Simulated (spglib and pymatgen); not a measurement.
The cell below is in an arbitrary setting: basis, origin, orientation and order of atoms are not standard.

```xyz
12
Lattice="1.6188 -9.1001 -4.9182 6.5787 14.3101 1.0097 4.8493 6.3595 1.6158" Properties=species:S:1:pos:R:3 pbc="T T T"
Al     3.5713    -1.9403    -2.0606
Al     2.1925     3.9005     0.1868
Al     6.7728     3.3506    -2.7673
Al     4.8999    -2.3965    -4.2527
Al    10.6589    16.0200     0.8483
Al     1.1038     1.0973    -0.2918
Al     7.2817     7.0007    -0.8681
Al     8.7159     9.6853    -0.9595
Nd     5.3411     4.4526     0.0321
Nd     5.5119     0.6078    -2.9608
Ni     9.7011    13.9365     0.7013
Ni     7.7306     5.4340    -2.6203
```

Problem. What is the symmetry of this crystal? Give space group, standard cell and sites.

Solution. Orthorhombic, point group mmm, Pearson symbol oS24; the primitive cell holds 12 atoms. Sites, in one of the equivalent choices of origin:

Space group Cmcm (No. 63); a = 4.1476 Å, b = 15.7822 Å, c = 6.5612 Å, α = β = γ = 90.00°

| atom | site | symmetry | x | y | z |
|---|---|---|---|---|---|
| Nd | 4c | m2m | 0.0000 | 0.1143 | 0.2500 |
| Al | 4b | 2/m.. | 0.0000 | 0.5000 | 0.0000 |
| Al | 4c | m2m | 0.0000 | 0.0774 | 0.7500 |
| Al | 8f | m.. | 0.0000 | 0.3083 | 0.0516 |
| Ni | 4c | m2m | 0.0000 | 0.2230 | 0.7500 |

Coordinates from mp-1102135 of the Materials Project (computed, not measured). Analysis: spglib and pymatgen, 0.01 Å.
